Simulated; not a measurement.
Bond stretch in GeH, doublet.

- UKS-BLYP = unrestricted BLYP/cc-pVDZ
- UCCSD(T) = unnamed code with CCSD(T) on UHF/cc-pVDZ, cores with 3d frozen
- NEVPT2 = unnamed code with SC NEVPT2 on CASSCF(5,5)/cc-pVDZ, cores with 3d frozen
- UKS-PBE0 = unrestricted PBE0/cc-pVDZ
- UKS-PBE = unrestricted PBE/cc-pVDZ
- NEVPT4(SD) = FIC NEVPT4(SD) on CASSCF(5,5)/cc-pVDZ, cores with 3d frozen
- MRCISD+Q = FIC MRCISD+Q on CASSCF(5,5)/cc-pVDZ, cores with 3d frozen
- UCCSDT(Q) = CCSDT(Q) on UHF/cc-pVDZ, cores with 3d frozen
- FCI = full CI/cc-pVDZ, cores with 3d frozen

Cost and accuracy over the 23 points of the scan, with FCI as yardstick. Costs are rough ratios of core time on shared cores, each with its mean field (Kohn-Sham runs search longer for lower solutions than correlated ones do); the miss is the largest error against full CI of the curve after the mean shift, in mEh.

| level | relative cost | largest error |
|---|---|---|
| UKS-BLYP | 1 | 7.7 |
| UCCSD(T) | 1 | 2.2 |
| NEVPT2 | 1 | 3.0 |
| UKS-PBE0 | 1 | 4.9 |
| UKS-PBE | 1 | 4.7 |
| NEVPT4(SD) | 1 | 1.2 |
| MRCISD+Q | 2 | 0.7 |
| UCCSDT(Q) | 2 | 0.3 |

Costs within a factor of two of each other count as equal.

The unrestricted determinant behind UKS-BLYP, UKS-PBE is spin-contaminated at 2.83 to 6.43 Å (<S²> up to 1.8, against 0.75 for a pure doublet). The unrestricted determinant behind UCCSD(T), UCCSDT(Q) is spin-contaminated at 2.15 to 6.43 Å (<S²> up to 1.8, against 0.75 for a pure doublet). The unrestricted determinant behind UKS-PBE0 is spin-contaminated at 2.64 to 6.43 Å (<S²> up to 1.8, against 0.75 for a pure doublet).
